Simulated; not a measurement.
# Sn2Ge (model cell, started as cuprite): a soft mode frozen in, part 2 of 2

Which phase does Sn2Ge (model cell, started as cuprite) fall into along its unstable mode, and how much energy does it gain?

DFT LDA, scalar-relativistic, plane waves, PAW.

So far, highest frequency on the path or at a solved wavevector (cm⁻¹): step 2 (the dispersion) 256. Also lowest frequency on the path (cm⁻¹): step 2 -103.

The structure was built from a prototype and need not be the compound's stable phase.

**5. Energy along the mode, all amplitudes (two of the runs are shown above)**

An imaginary frequency means negative curvature, so the energy should fall and then rise again as anharmonic terms take over.

Numbers from this step:

```
depth at the lowest point sampled  : 368.5 meV/atom
largest atomic shift at that point : 0.6 Å
```

Table of energy from the parent by largest atomic shift:

```tsv
largest atomic shift (Å)	energy from the parent (meV/atom)
0.000	0
0.040	-2.97
0.080	-12.0
0.140	-36.6
0.220	-87.5
0.320	-171
0.450	-288
0.600	-368
```

Displacement at unit largest shift by atom:

```tsv
atom	x (Å)	y (Å)	z (Å)	size
Ge1	0.000	0.775	0.000	0.775
Ge2	0.000	-0.775	0.000	0.775
Ge3	0.000	0.775	0.000	0.775
Ge4	0.000	-0.775	0.000	0.775
Sn5	0.564	-0.602	0.564	0.999
Sn6	-0.564	0.602	-0.564	0.999
Sn7	0.564	-0.602	-0.564	0.999
Sn8	-0.564	0.602	0.564	0.999
Sn9	-0.564	-0.602	-0.564	0.999
Sn10	0.564	0.602	0.564	0.999
Sn11	-0.564	-0.602	0.564	0.999
Sn12	0.564	0.602	-0.564	0.999
```

The lowest of the steps tried is the last one, at 0.6 Å, 368 meV/atom below the parent; the bottom of the well need not coincide with a step.

**6. Relaxation from the frozen mode**

Starting from the lowest point found, all atoms and the cell are let go, so that strain and other modes of the same symmetry can join in.

The input, input.yaml:

```yaml
crystal:
  lattice:
    - [5.87551948, 5.87551948, 0.0]
    - [5.87551948, 0.0, 5.87551948]
    - [5.87551948, 0.0, -5.87551948]
  atoms:
    - { symbol: Ge, position: [0.0791688032, -0.0395844016, -0.0395844016] }
    - { symbol: Ge, position: [-0.0791688032, 0.5395844016, 0.5395844016] }
    - { symbol: Ge, position: [0.5791688032, 0.2104155984, 0.7104155984] }
    - { symbol: Ge, position: [0.4208311968, 0.7895844016, 0.2895844016] }
    - { symbol: Sn, position: [0.1884964119, 0.2133951946, 0.905751794] }
    - { symbol: Sn, position: [0.3115035881, 0.5366048054, 0.344248206] }
    - { symbol: Sn, position: [0.6884964119, 0.155751794, 0.9633951946] }
    - { symbol: Sn, position: [0.8115035881, 0.594248206, 0.2866048054] }
    - { symbol: Sn, position: [0.1884964119, 0.5981083935, 0.905751794] }
    - { symbol: Sn, position: [0.3115035881, 0.1518916065, 0.344248206] }
    - { symbol: Sn, position: [0.6884964119, 0.155751794, 0.3481083935] }
    - { symbol: Sn, position: [0.8115035881, 0.594248206, 0.9018916065] }
kpoints:
  mp_grid: { grid: [6, 6, 6] }
hamiltonian:
  xc: lda
scf:
  occupations: { method: methfessel_paxton, width: 0.2 }
output:
  forces: true
  stress: true
  eigenvalues: true
relax:
  adjacent_minimum: "off"
  f_tol: 0.002
  max_steps: 120
  cell: { stress_tol: 0.03 }
```

Launch:

```sh
dft run input.yaml --threads 8 --pin off --max-ram 14336MiB --backend cpu --events-out ev --progress --plain --runs-dir out
```

Numbers of over 12 decimals in the logs are rounded to 6 here.

The log of the run:

```text
[...]
Crystal: 12 atoms, lattice volume = 405.666 Å³
Basis set: ecut = 420 eV, 7823 PW (Γ)
Bands: 101, of which v1, the nominal top of the filled ones, is band 84 counted from 1 (83 counted from 0)
Symmetry: 16 space group operations
[...]
k-points: 30 of 216
[...]
SCF iter   1: F=—  HF=-63894.011727 eV  |F-HF|=—  |Δ(HF+E_count)|=         —  Δρ=5.40e-3  dr2=9.47e-2  ethr=1.77e-3  ⟨swp⟩=6.2  Hψ=12357  notcnv=0
[...]
SCF iter   7: F=-63893.975806 eV  HF=-63893.975806 eV  |F-HF|=2.39e-8  |Δ(HF+E_count)|=   4.15e-8  S|Δr|=    0.00e0  Δρ=2.75e-6  dr2=2.72e-8  ethr=5.95e-11  ⟨swp⟩=10.9  Hψ=15418  notcnv=0
SCF 1 converged in 7 iterations: F = -63893.975806 eV  dr2 = 2.72e-8
[...]
relax step   1: F+E_penalty+E_count = -63893.97580601 eV  Δ(F+E_penalty+E_count) = +0.000e0 eV  max|allowed force component| = 6.614e-1 eV/Å  Δτ_max = 0.0000 Å  P = -2.750 GPa  Ω = 405.666 Å³  (7 SCF iters, dr2 threshold 1.00e-7 eV, accepted)
Crystal: 12 atoms, lattice volume = 381.589 Å³
Basis set: ecut = 420 eV, 7527 PW (Γ)
[...]
SCF iter   6: F=-63894.695528 eV  HF=-63894.695528 eV  |F-HF|=3.91e-7  |Δ(HF+E_count)|=   3.01e-6  S|Δr|=    0.00e0  Δρ=1.35e-5  dr2=6.36e-7  ethr=7.14e-10  ⟨swp⟩=6.2  Hψ=14857  notcnv=0
SCF 2 converged in 6 iterations: F = -63894.695528 eV  dr2 = 6.36e-7
[...]
relax step   2: F+E_penalty+E_count = -63894.69552802 eV  Δ(F+E_penalty+E_count) = -7.197e-1 eV  max|allowed force component| = 3.795e-1 eV/Å  Δτ_max = 0.0960 Å  P = +0.489 GPa  Ω = 381.589 Å³  energy of the carried Pulay correction = +3.163e-3 eV  (6 SCF iters, dr2 threshold 1.20e-6 eV, accepted)
Crystal: 12 atoms, lattice volume = 383.728 Å³
Basis set: ecut = 420 eV, 7517 PW (Γ)
[...]
SCF iter   6: F=-63895.018390 eV  HF=-63895.018391 eV  |F-HF|=6.93e-7  |Δ(HF+E_count)|=   5.64e-6  S|Δr|=    0.00e0  Δρ=1.36e-5  dr2=7.42e-7  ethr=7.14e-10  ⟨swp⟩=6.4  Hψ=15252  notcnv=0
SCF 3 converged in 6 iterations: F = -63895.018390 eV  dr2 = 7.42e-7
relax step   3: F+E_penalty+E_count = -63895.01838984 eV  Δ(F+E_penalty+E_count) = -3.229e-1 eV  max|allowed force component| = 1.602e-1 eV/Å  Δτ_max = 0.1261 Å  P = -0.076 GPa  Ω = 383.728 Å³  energy of the carried Pulay correction = +2.874e-3 eV  (6 SCF iters, dr2 threshold 1.20e-6 eV, accepted)
[... from here on, the SCF cycles and remarks between the steps are left out ...]
relax step   4: F+E_penalty+E_count = -63895.05198027 eV  Δ(F+E_penalty+E_count) = -3.359e-2 eV  max|allowed force component| = 1.176e-1 eV/Å  Δτ_max = 0.0471 Å  P = +0.098 GPa  Ω = 380.583 Å³  energy of the carried Pulay correction = +3.300e-3 eV  (5 SCF iters, dr2 threshold 1.20e-6 eV, accepted)
relax step   5: F+E_penalty+E_count = -63895.08958601 eV  Δ(F+E_penalty+E_count) = -3.761e-2 eV  max|allowed force component| = 1.455e-1 eV/Å  Δτ_max = 0.1044 Å  P = +0.111 GPa  Ω = 374.119 Å³  energy of the carried Pulay correction = +4.184e-3 eV  (6 SCF iters, dr2 threshold 8.64e-7 eV, accepted)
relax step   6: F+E_penalty+E_count = -63895.18113720 eV  Δ(F+E_penalty+E_count) = -9.155e-2 eV  max|allowed force component| = 2.197e-1 eV/Å  Δτ_max = 0.1992 Å  P = +0.126 GPa  Ω = 360.757 Å³  energy of the carried Pulay correction = +6.061e-3 eV  (6 SCF iters, dr2 threshold 1.20e-6 eV, accepted)
relax step   7: F+E_penalty+E_count = -63895.31512432 eV  Δ(F+E_penalty+E_count) = -1.340e-1 eV  max|allowed force component| = 3.928e-1 eV/Å  Δτ_max = 0.1953 Å  P = +0.431 GPa  Ω = 347.439 Å³  energy of the carried Pulay correction = +7.998e-3 eV  (6 SCF iters, dr2 threshold 1.20e-6 eV, accepted)
relax step   8: F+E_penalty+E_count = -63895.59241358 eV  Δ(F+E_penalty+E_count) = -2.773e-1 eV  max|allowed force component| = 5.842e-1 eV/Å  Δτ_max = 0.1946 Å  P = +0.900 GPa  Ω = 335.381 Å³  energy of the carried Pulay correction = +9.811e-3 eV  (6 SCF iters, dr2 threshold 1.20e-6 eV, accepted)
relax step   9: F+E_penalty+E_count = -63895.85591276 eV  Δ(F+E_penalty+E_count) = -2.635e-1 eV  max|allowed force component| = 2.184e-1 eV/Å  Δτ_max = 0.1950 Å  P = +2.261 GPa  Ω = 323.921 Å³  energy of the carried Pulay correction = +1.159e-2 eV  (6 SCF iters, dr2 threshold 1.20e-6 eV, accepted)
relax step  10: F+E_penalty+E_count = -63896.08231894 eV  Δ(F+E_penalty+E_count) = -2.264e-1 eV  max|allowed force component| = 5.124e-1 eV/Å  Δτ_max = 0.1824 Å  P = -1.439 GPa  Ω = 343.822 Å³  energy of the carried Pulay correction = +8.535e-3 eV  (6 SCF iters, dr2 threshold 1.20e-6 eV, accepted)
relax step  11: F+E_penalty+E_count = -63896.19953236 eV  Δ(F+E_penalty+E_count) = -1.172e-1 eV  max|allowed force component| = 1.877e-1 eV/Å  Δτ_max = 0.0844 Å  P = +0.106 GPa  Ω = 333.584 Å³  energy of the carried Pulay correction = +1.009e-2 eV  (6 SCF iters, dr2 threshold 1.20e-6 eV, accepted)
relax step  12: F+E_penalty+E_count = -63896.14456437 eV  Δ(F+E_penalty+E_count) = +5.497e-2 eV  max|allowed force component| = 5.652e-1 eV/Å  Δτ_max = 0.0700 Å  P = +0.387 GPa  Ω = 335.025 Å³  energy of the carried Pulay correction = +9.866e-3 eV  (6 SCF iters, dr2 threshold 1.20e-6 eV, rejected (line search))
relax step  13: F+E_penalty+E_count = -63896.24661782 eV  Δ(F+E_penalty+E_count) = -4.709e-2 eV  max|allowed force component| = 3.494e-2 eV/Å  Δτ_max = 0.0488 Å  P = -0.157 GPa  Ω = 336.487 Å³  energy of the carried Pulay correction = +9.643e-3 eV  (9 SCF iters, accepted)
relax step  14: F+E_penalty+E_count = -63896.25096497 eV  Δ(F+E_penalty+E_count) = -4.347e-3 eV  max|allowed force component| = 3.064e-3 eV/Å  Δτ_max = 0.0233 Å  P = +0.005 GPa  Ω = 335.379 Å³  energy of the carried Pulay correction = +9.812e-3 eV  (6 SCF iters, dr2 threshold 1.55e-7 eV, accepted)
relax step  15: F+E_penalty+E_count = -63896.25102762 eV  Δ(F+E_penalty+E_count) = -6.266e-5 eV  max|allowed force component| = 6.895e-4 eV/Å  Δτ_max = 0.0025 Å  P = +0.001 GPa  Ω = 335.396 Å³  energy of the carried Pulay correction = +9.809e-3 eV  (6 SCF iters, dr2 threshold 5.87e-10 eV, accepted)
relax step  16: F+E_penalty+E_count = -63896.26128986 eV  Δ(F+E_penalty+E_count) = -1.026e-2 eV  max|allowed force component| = 5.900e-4 eV/Å  Δτ_max = 0.0000 Å  P = +0.062 GPa  Ω = 335.396 Å³  stress off target by 1.04e-1 GPa  SCF on the basis re-selected at this cell (its energy is not comparable with the rows above)  (7 SCF iters)
relax step  17: F+E_penalty+E_count = -63896.26153216 eV  Δ(F+E_penalty+E_count) = -2.423e-4 eV  max|allowed force component| = 1.507e-3 eV/Å  Δτ_max = 0.0022 Å  P = +0.005 GPa  Ω = 335.834 Å³  energy of the carried Pulay correction = -8.074e-5 eV  (4 SCF iters, dr2 threshold 2.68e-8 eV, accepted)
[...]
SCF iter   6: F=-63896.261611 eV  HF=-63896.261611 eV  |F-HF|=5.09e-11  |Δ(HF+E_count)|=  6.55e-11  S|Δr|=    0.00e0  Δρ=1.45e-8  dr2=1.08e-12  ethr=1.00e-12  ⟨swp⟩=6.4  Hψ=12334  notcnv=0
SCF 18 converged in 6 iterations: F = -63896.261611 eV  dr2 = 1.08e-12
relax step  18: F+E_penalty+E_count = -63896.26161082 eV  Δ(F+E_penalty+E_count) = -7.866e-5 eV  max|allowed force component| = 1.524e-3 eV/Å  Δτ_max = 0.0000 Å  P = +0.005 GPa  Ω = 335.834 Å³  stress off target by 5.67e-3 GPa  SCF on the basis re-selected at this cell (its energy is not comparable with the rows above)  (6 SCF iters)
[...]
SCF converged after 6 iterations
[...]
Free energy (F): -63896.261611 eV
[...]
Internal energy: -63896.269596 eV  (E = F + TS)
E sigma→0 (E₀):  -63896.263607 eV
Entropy (-TS):   0.007985 eV (0.665 meV/atom)
Fermi energy:    8.509837 eV
Step filling:    the computed levels leave a gap of 0.0081 eV = 0.0 smearing widths at the electron count; against every level under it full and every level over it empty, smearing changes F+E_penalty+E_count by +4.120 meV and its σ→0 estimate by +2.124 meV
[...]
--- Forces (eV/Å), atoms counted from 1 ---
  atom   1  Ge    -0.00000000    -0.00152412    -0.00000000
  atom   2  Ge    -0.00000000     0.00152412    -0.00000000
  atom   3  Ge     0.00000000    -0.00152412    -0.00000000
  atom   4  Ge     0.00000000     0.00152412     0.00000000
  atom   5  Sn    -0.00067130     0.00051478    -0.00067130
  atom   6  Sn     0.00067130    -0.00051478     0.00067130
  atom   7  Sn    -0.00067130     0.00051478     0.00067130
  atom   8  Sn     0.00067130    -0.00051478    -0.00067130
  atom   9  Sn     0.00067130     0.00051478     0.00067130
  atom  10  Sn    -0.00067130    -0.00051478    -0.00067130
  atom  11  Sn     0.00067130     0.00051478    -0.00067130
  atom  12  Sn    -0.00067130    -0.00051478     0.00067130
  max |Σ_I F_I| component: 1.04e-17 eV/Å
--- Stress (GPa, compression-positive) ---
        0.005666      -0.000000      -0.000000
       -0.000000       0.002640      -0.000000
       -0.000000      -0.000000       0.005666
  P = ⅓ Tr σ = 0.0047 GPa (0.047 kbar)
--- Band table (eV; the first three rows and the last of 30) ---
  k-point 0: bands = [... 80 lower, 7.5555, 7.9466, 8.0230, 8.2298, 8.7962, 8.7962, 9.3999, 9.4114, ... 13 higher]
  k-point 1: bands = [... 80 lower, 7.2969, 7.9348, 8.2512, 8.6931, 8.7965, 9.0369, 9.1734, 9.6374, ... 13 higher]
  k-point 2: bands = [... 80 lower, 7.4142, 8.0195, 8.1555, 8.4549, 8.4691, 9.5589, 9.8791, 10.0727, ... 13 higher]
  k-point 29: bands = [... 80 lower, 7.2888, 7.2888, 7.6482, 7.6482, 7.7025, 7.7025, 8.8128, 8.8128, ... 13 higher]
--- Relaxed structure (16 steps of the walk, 15 accepted, 2 SCFs on fresh bases) ---
  F+E_penalty+E_count = -63896.26161082 eV   max|allowed force component| = 1.524e-3 eV/Å   (the final SCF, on the basis selected at the relaxed cell)
  cell:  # Å, volume = 335.8342 Å³
    - [6.486463, 3.990976, 0]
    - [6.486463, 0, 6.486463]
    - [6.486463, 0, -6.486463]
  atoms:
    - { symbol: Ge, position: [0.189495, -0.094747, -0.094747] }
    - { symbol: Ge, position: [-0.189495, 0.594747, 0.594747] }
    - { symbol: Ge, position: [0.689495, 0.155253, 0.655253] }
    - { symbol: Ge, position: [0.310505, 0.844747, 0.344747] }
    - { symbol: Sn, position: [0.181325, 0.210760, 0.909338] }
    - { symbol: Sn, position: [0.318675, 0.539240, 0.340662] }
    - { symbol: Sn, position: [0.681325, 0.159338, 0.960760] }
    - { symbol: Sn, position: [0.818675, 0.590662, 0.289240] }
    - { symbol: Sn, position: [0.181325, 0.607915, 0.909338] }
    - { symbol: Sn, position: [0.318675, 0.142085, 0.340662] }
    - { symbol: Sn, position: [0.681325, 0.159338, 0.357915] }
    - { symbol: Sn, position: [0.818675, 0.590662, 0.892085] }
```

It took 3.6 min on 8 threads of Arm Neoverse V2, shared host; peak memory 2.4 GiB; 28 min of CPU time.

Step by step:

```tsv
step	energy less that of the first step (eV)	largest force component (eV/Å)	pressure (GPa)	volume (Å³)
1	0.0000	0.6614	-2.75	405.67
2	-0.7197	0.3795	0.49	381.59
3	-1.0426	0.1602	-0.08	383.73
4	-1.0762	0.1176	0.10	380.58
5	-1.1138	0.1455	0.11	374.12
6	-1.2053	0.2197	0.13	360.76
7	-1.3393	0.3928	0.43	347.44
8	-1.6166	0.5842	0.90	335.38
9	-1.8801	0.2184	2.26	323.92
10	-2.1065	0.5124	-1.44	343.82
11	-2.2237	0.1877	0.11	333.58
12	-2.1688	0.5652	0.39	335.03
13	-2.2708	0.0349	-0.16	336.49
14	-2.2752	0.0031	0.01	335.38
15	-2.2752	0.0007	0.00	335.40
16*	-2.2855	0.0006	0.06	335.40
17	-2.2857	0.0015	0.00	335.83
18*	-2.2858	0.0015	0.00	335.83
```

Relaxation steps marked * repeat the geometry before them on a plane-wave basis chosen anew for their cell, so energy and pressure can jump there. Relaxation step 12 was tried and not accepted.

The run keeps the 16 symmetry operations that it works with, so distortions that break them were not tested.

```tsv
cell as run	before	after	change
a (Å)	8.309	7.616	-8.3 %
b (Å)	8.309	9.173	+10.4 %
c (Å)	8.309	9.173	+10.4 %
β (°)	60.00	52.97	-11.7 %
γ (°)	60.00	52.97	-11.7 %
volume (Å³/atom)	33.81	27.99	-17.2 %
```

The atoms that moved most (Å, as changes of fractional coordinates times the final cell):

```tsv
atom	dx	dy	dz	length
Ge2	0.000	-0.440	0.000	0.440
Ge1	0.000	0.440	0.000	0.440
Ge3	0.000	0.440	0.000	0.440
Ge4	0.000	-0.440	0.000	0.440
Sn9	0.040	-0.029	0.040	0.064
Sn12	-0.040	0.029	0.040	0.064
Sn10	-0.040	0.029	-0.040	0.064
Sn5	-0.040	-0.029	-0.040	0.064
```

The relaxed structure:

```xyz
12
Lattice="6.4865 3.9910 0.0000 6.4865 0.0000 6.4865 6.4865 0.0000 -6.4865" Properties=species:S:1:pos:R:3 pbc="T T T"
Ge    0.0000    0.7563    0.0000
Ge    6.4865   -0.7563    0.0000
Ge    9.7297    2.7518   -3.2432
Ge    9.7297    1.2392    3.2432
Sn    8.4416    0.7237   -4.5313
Sn    7.7745    1.2718    1.2881
Sn   11.6849    2.7192   -5.1984
Sn   11.0178    3.2673    1.9552
Sn   11.0178    0.7237   -1.9552
Sn    5.1984    1.2718   -1.2881
Sn    7.7745    2.7192   -1.2881
Sn   14.9281    3.2673   -1.9552
```

This step gave:

| Quantity | Value |
| --- | --- |
| pressure | 0.004657 GPa |
| volume per atom | 27.99 Å³ |

The distorted start has space group I4_1/amd; the relaxation ends in I4_1/amd.

**7. What came out**

- unstable mode of the parent: q = (-0.5, -0.5, -0.5), 103i cm⁻¹
- depth at the lowest point sampled: 368 meV/atom
- largest atomic shift at that point: 0.6 Å
- space group reached (within 0.01 Å): I4_1/amd
- energy gained over the parent (first relaxation, on the mesh of the frozen mode): 559 meV/atom
- volume per atom, phase reached: 28.0 Å³

What this shows: Along this mode the structure falls into I4_1/amd, 559 meV/atom below the parent. At the parent's cell the well is 368.5 meV/atom deep on the steps tried, with its lowest point at a shift of 0.6 Å. That is the last step tried, so the steps alone don't bracket the bottom of the well. Relaxing atoms and cell changes the gain by +190.58 meV/atom against the lowest step (energies at zero smearing). The modes of the phase reached were not computed on this path. Of the 6 patterns followed to their end from this parent, this one ends 60.1 meV/atom above the lowest, Ibam. Each path keeps the symmetry of its pattern, so a lower phase may lie along a pattern not tried. With no gap, or one that is small against the smearing, the frequencies hang on the k mesh and the smearing, most of all near Kohn anomalies. The volume moved by more than a tenth on the k mesh of the start, so the energy gain is rough. Spin-orbit coupling is left out, which can matter for the heavy elements here. The starting cell was built on a prototype and not taken from a measurement, so the phase need not exist.

[Logs are printed without paths, hosts, clocks, repeated set-up lines and the standing remarks that a program may print on its own settings, such as how far it seeks lower states.]

[Hosts, paths, dates, database ids (printed as entryN), source tags and the programs' standing remarks are cut or masked in the printed files.]
